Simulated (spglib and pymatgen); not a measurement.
# PrPdPb: one structure

```yaml
crystal:
  lattice:
    - [7.83360, 0.00000, 0.00000]
    - [-3.91680, 6.78410, 0.00000]
    - [0.00000, 0.00000, 4.14377]
  atoms:
    - { symbol: Pr, position: [0.40924, 0.40924, 0.50000] }
    - { symbol: Pr, position: [0.00000, 0.59076, 0.50000] }
    - { symbol: Pr, position: [0.59076, 0.00000, 0.50000] }
    - { symbol: Pd, position: [0.66667, 0.33333, 0.00000] }
    - { symbol: Pd, position: [0.33333, 0.66667, 0.00000] }
    - { symbol: Pd, position: [0.00000, 0.00000, 0.50000] }
    - { symbol: Pb, position: [0.74390, 0.74390, 0.00000] }
    - { symbol: Pb, position: [0.00000, 0.25610, 0.00000] }
    - { symbol: Pb, position: [0.25610, 0.00000, 0.00000] }
```

### Question
Write the same structure as an XYZ file.

### Answer

```xyz
9
Lattice="7.8336 0.0000 0.0000 -3.9168 6.7841 0.0000 0.0000 0.0000 4.1438" Properties=species:S:1:pos:R:3 pbc="T T T"
Pr     1.6029     2.7763     2.0719
Pr    -2.3139     4.0078     2.0719
Pr     4.6278     0.0000     2.0719
Pd     3.9168     2.2614     0.0000
Pd     0.0000     4.5227     0.0000
Pd     0.0000     0.0000     2.0719
Pb     2.9137     5.0467     0.0000
Pb    -1.0031     1.7374     0.0000
Pb     2.0062     0.0000     0.0000
```

Coordinates from mp-1095120 of the Materials Project (computed, not measured). By spglib and pymatgen, symprec 0.01 Å.
